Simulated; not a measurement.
Checking a run of the unnamed code on Y₃Re (P1, 4 atoms in the cell). The aim is a self-consistent single point with DFT, PBEsol, plane waves, default PAW files made with PBE.

Cell that was meant: a = 5.8548 Å, b = 5.8548 Å, c = 5.8548 Å, α = 60.00°, β = 60.00°, γ = 60.00°.

Part of the input:

Input for the unnamed code:
```yaml
    kind: paw
scf:
  occupations:
    method: fixed
output:
  forces: true
  eigenvalues: true
```

Log, with long lists cut:

```
WARN basis.ecutwfc = 420 eV, the default
WARN dft: RAYON_NUM_THREADS=1 ignored (pool sized by the plan → 1); use --threads N
   [... lines left out ...]
PAW frozen core: Y, regenerated for the run's functional, and the local potential with it
Initial density: superposition of atomic densities (neutral atoms: chi_scale 0, normalization atom), corrected by the library's trained network
Initial wavefunctions: pseudopotential atomic-orbital guess
Eigensolver: davidson
Functional: x = pbesol(κ = 0.804, μ = 0.12345679012345678), c = pbesol(β = 0.046)
SCF iter   1: F=—  HF=-22117.685180 eV  |F-HF|=—  |Δ(HF+E_count)|=         —  Δρ=3.81e-3  dr2=2.78e-2  ethr=1.77e-3  ⟨swp⟩=3.8  Hψ=10232  notcnv=0  defer=167
all-band conjugate gradients solve this SCF's bands
   [... lines left out ...]
WARN: the bands overlap at the fill by count (24 filled at each k-point of a channel) …
SCF 1 converged in 15 iterations: F = -22117.683689 eV  dr2 = 1.08e-8
Free energy (F): -22117.683689 eV
Internal energy: -22117.683689 eV  (E = F + TS)
E sigma→0 (E₀):  -22117.683689 eV
Fermi energy:    8.800506 eV
--- Forces (eV/Å), atoms counted from 1 ---
  atom   1  Re     0.04459654     0.33503932    -0.00205707
  atom   2  Y     -0.06129678    -0.15614126    -0.00117551
  atom   3  Y      0.00155435    -0.08154281     0.00934697
  atom   4  Y      0.01514525    -0.09735493    -0.00611549
--- Stress (GPa, compression-positive) ---
      -14.753892      -0.224229      -0.259664
       -0.224229     -14.725972       0.119888
       -0.259664       0.119888     -14.777748
  P = ⅓ Tr σ = -14.7525 GPa (-147.525 kbar)
  The stress holds the Pulay correction. Without it, at fixed plane waves, as pw.x and ABINIT print it: P = -14.7644 GPa
```

Question: Is anything amiss in this input, and did it matter?

Answer: The run is not sound. The fault is fixed (insulator-type) occupations in a metal. A metal has bands that cross the Fermi level, so filling the same number of bands at every k-point puts electrons into the wrong states. To fix it, use a smearing (or tetrahedra) with enough empty bands. The run converged in 15 iterations without an error; against the sound input the free energy rises by 44.7 meV/atom, the pressure goes from -15.29 to -14.75 GPa and the largest force goes from 0.213 to 0.338 eV/Å. The full log also holds (shortened here): “WARN: iter 1: σ=0 fill of 24 bands saw a band overlap (occupied 8.8008 eV > unoccupied 7.8482 eV) — on an unconverged iterate often a transient of an (band_overlap_at_count)”.

An input that runs soundly differs in these lines (not the only fix; some lines may just follow from the change or write a value another way):
```diff
-    method: fixed
+    method: cold
+    width: 0.2
```

With that input, the run converged in 6 iterations: free energy E − TS (on the zero of these files) -22117.8624 eV; Fermi level (on the code's own zero) 8.16 eV; pressure -15.29 GPa; largest force (vector length) 0.213 eV/Å (DFT, PBEsol, plane waves, default PAW files made with PBE).

On the sound input: the starting cell was generated: these elements placed on a structure prototype, without a prior relaxation; it need not be a known phase or ordering of this composition. Its atoms were displaced at random. Spin polarisation is off. With a pressure of about -15 GPa the cell is away from its equilibrium volume at this level. The unnamed code's pressure includes its estimate of the finite-basis (Pulay) stress.
